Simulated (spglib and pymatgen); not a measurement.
## MgTeO₄ in P2/c

Space group P2/c (No. 13); a = 4.6921 Å, b = 5.5857 Å, c = 5.0304 Å, α = 90.00°, β = 93.12°, γ = 90.00°

```json
[
 {"atom": "Mg", "site": "2e", "symmetry": "2", "x": "0.0000", "y": "0.1531", "z": "0.7500"},
 {"atom": "Te", "site": "2f", "symmetry": "2", "x": "0.5000", "y": "0.3335", "z": "0.2500"},
 {"atom": "O", "site": "4g", "symmetry": "1", "x": "0.2402", "y": "0.1224", "z": "0.0948"},
 {"atom": "O", "site": "4g", "symmetry": "1", "x": "0.2820", "y": "0.6045", "z": "0.0662"}
]
```

**Question.** How many optical modes are there at Γ, of which symmetry, and which show in IR and Raman spectra?

**Answer.** Point group 2/m, 12 atoms in the primitive cell, 36 modes. Γ = 8Ag + 10Bg + 8Au + 10Bu. Acoustic: Au + 2Bu. IR active: 7Au + 8Bu. Raman active: 8Ag + 10Bg. Silent: none. (Labels as in phonopy's character tables, standard setting.)

Coordinates from mp-1210588 of the Materials Project (computed, not measured). Analysis: spglib and pymatgen, 0.01 Å.
